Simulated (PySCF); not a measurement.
Gas-phase reaction: 3 SiH2Cl2 + 3 SiH4 ⇌ 2 c-Si3H6 + 6 HCl

Computed with PySCF (xtb for GFN2) and rigid-rotor harmonic-oscillator thermochemistry at 1 bar. † marks an energy on the PBE0/def2-TZVP geometry and frequencies; other levels use their own. CCSD(T) freezes the core. All species are closed-shell singlets. B3LYP is the form with VWN-RPA correlation. c-Si3H6: computed as isolated molecules; such fragments, hydroxides, amides, oligomers or adducts are transient or little studied in the gas. CCSD(T) isn't extrapolated to the basis-set limit; its ΔH°(298 K) is 780.8 kJ in def2-SVP and 801.1 kJ in def2-TZVPP. The harmonic model lacks anharmonicity and excited electronic states, which grow with temperature; levels with a mode under 35 cm⁻¹ are left out.

ΔH° and ΔS° at 298 K: B3LYP/def2-TZVP† 834 kJ, 261 J/K; BLYP/def2-TZVP† 800 kJ, 261 J/K; CCSD(T)/def2-SVP† 781 kJ, 261 J/K; GFN2-xTB 1324 kJ, 265 J/K.

Task: With the heat capacities included, give log10 K (1 bar) at 600, 800, 1000, 1400, 1800 K from B3LYP/def2-TZVP†, BLYP/def2-TZVP†, CCSD(T)/def2-SVP†, GFN2-xTB.

Result: 
| T (K) | B3LYP/def2-TZVP† | BLYP/def2-TZVP† | CCSD(T)/def2-SVP† | GFN2-xTB |
|---|---|---|---|---|
| 600 | -58.4 | -55.4 | -53.8 | -101.0 |
| 800 | -39.9 | -37.6 | -36.4 | -71.9 |
| 1000 | -28.8 | -27.0 | -26.0 | -54.4 |
| 1400 | -16.1 | -14.8 | -14.1 | -34.4 |
| 1800 | -9.0 | -8.0 | -7.5 | -23.3 |
